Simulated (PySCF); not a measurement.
Gas-phase reaction: B + H + HCl ⇌ BH2Cl

Computed with PySCF (xtb for GFN2) and rigid-rotor harmonic-oscillator thermochemistry at 1 bar. † marks an energy on the PBE0/def2-TZVP geometry and frequencies; other levels use their own. MP2 freezes the core. 6-31G* has spherical d functions here. Open shells (unrestricted): B (multiplicity 2, electronic degeneracy 6), H (multiplicity 2); the rest are closed-shell singlets. GFN2 has no spin-polarisation term. Spin-orbit splitting is ignored; it lowers the true energy and changes the entropy of B. B3LYP is the form with VWN-RPA correlation. BH2Cl: computed as isolated molecules; such fragments, hydroxides, amides, oligomers or adducts are transient or little studied in the gas. MP2 isn't extrapolated to the basis-set limit; its ΔH°(298 K) is -780.0 kJ in def2-SVP and -778.6 kJ in def2-TZVPP. The harmonic model lacks anharmonicity and excited electronic states, which grow with temperature; levels with a mode under 35 cm⁻¹ are left out.

| level | ΔE electronic, kJ | ΔH°(298 K), kJ | ΔS°(298 K), J/K | ΔG°(2000 K), kJ |
|---|---|---|---|---|
| B3LYP/6-31G* | -839 | -811 | -221 | -336 |
| B3LYP/def2-TZVP† | -813 | -786 | -221 | -312 |
| GFN2-xTB | -1125 | -1097 | -221 | -624 |
| HF/def2-TZVP† | -682 | -655 | -221 | -181 |
| MP2/def2-SVP† | -807 | -780 | -221 | -306 |
| PBE/def2-TZVP† | -819 | -793 | -221 | -318 |
| PBE0/def2-SVP† | -832 | -805 | -221 | -331 |
| r2SCAN/def2-TZVP† | -823 | -796 | -221 | -322 |
| LDA/def2-TZVP† | -897 | -870 | -221 | -396 |
ΔH° is lowest at GFN2-xTB and highest at HF/def2-TZVP†. No reference value is set beside these.
